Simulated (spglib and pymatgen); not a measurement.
```cif
data_F28Pt4Sm4
_chemical_formula_sum 'Sm4 Pt4 F28'
_space_group_name_H-M_alt 'P21/c'
_space_group_IT_number 14
_space_group_name_Hall '-P 2ybc'
_cell_length_a 8.97507
_cell_length_b 5.50685
_cell_length_c 12.06330
_cell_angle_alpha 90.000
_cell_angle_beta 118.113
_cell_angle_gamma 90.000
loop_
_atom_site_label
_atom_site_type_symbol
_atom_site_symmetry_multiplicity
_atom_site_Wyckoff_symbol
_atom_site_fract_x
_atom_site_fract_y
_atom_site_fract_z
_atom_site_occupancy
Sm1 Sm 4 e 0.18770 0.73890 0.26430 1
Pt1 Pt 4 e 0.27240 0.24420 0.04250 1
F1 F 4 e 0.29200 0.06680 0.41360 1
F2 F 4 e 0.72050 0.05770 0.03930 1
F3 F 4 e 0.51730 0.23330 0.13920 1
F4 F 4 e 0.02700 0.25710 0.44990 1
F5 F 4 e 0.27320 0.54040 0.13040 1
F6 F 4 e 0.25790 0.06100 0.17470 1
F7 F 4 e 0.03750 0.39640 0.23060 1
```

### Question
List the strongest reflections for Mo Kα radiation (λ = 0.71073 Å).

### Answer
Simulated powder pattern, Mo Kα, λ = 0.71073 Å (kinematic, ideal powder, no thermal factors, no anomalous dispersion; the 30 strongest lines at most, above 1 %, up to 2θ = 45°):

| 2θ (°) | d (Å) | I/Imax (%) | hkl |
|---|---|---|---|
| 9.51 | 4.287 | 6.9 | (-2 0 2) |
| 10.14 | 4.020 | 100 | (-1 1 2) |
| 10.30 | 3.958 | 44 | (200) |
| 10.66 | 3.826 | 15 | (012) |
| 11.07 | 3.684 | 10 | (102) |
| 12.06 | 3.383 | 16 | (-2 1 2) |
| 12.70 | 3.214 | 11 | (210) |
| 13.33 | 3.062 | 34 | (112) |
| 13.69 | 2.981 | 14 | (-1 0 4)+(013) |
| 14.83 | 2.753 | 19 | (020) |
| 15.35 | 2.660 | 7.8 | (004) |
| 15.54 | 2.628 | 12 | (-3 1 2) |
| 15.86 | 2.576 | 6.9 | (-3 0 4) |
| 18.09 | 2.260 | 9.6 | (220) |
| 20.24 | 2.023 | 16 | (-1 2 4) |
| 20.31 | 2.016 | 8.6 | (302) |
| 20.37 | 2.010 | 10 | (-2 2 4)+(-2 0 6) |
| 21.41 | 1.913 | 8.0 | (024) |
| 21.64 | 1.893 | 6.5 | (312) |
| 21.70 | 1.888 | 19 | (-2 1 6) |
| 21.78 | 1.881 | 10 | (-3 2 4) |
| 22.00 | 1.862 | 11 | (410) |
| 23.40 | 1.752 | 14 | (-1 3 2) |
| 23.47 | 1.747 | 8.0 | (214) |
| 23.84 | 1.721 | 9.4 | (-4 1 6) |
| 24.25 | 1.692 | 11 | (-5 1 4)+(-4 2 4) |
| 24.31 | 1.688 | 6.9 | (016) |
| 24.98 | 1.643 | 7.4 | (132) |
| 25.24 | 1.627 | 7.8 | (322) |
| 31.72 | 1.300 | 7.4 | (234)+(240) |

Coordinates from mp-17569 of the Materials Project (computed, not measured). Analysis: spglib and pymatgen, 0.01 Å.
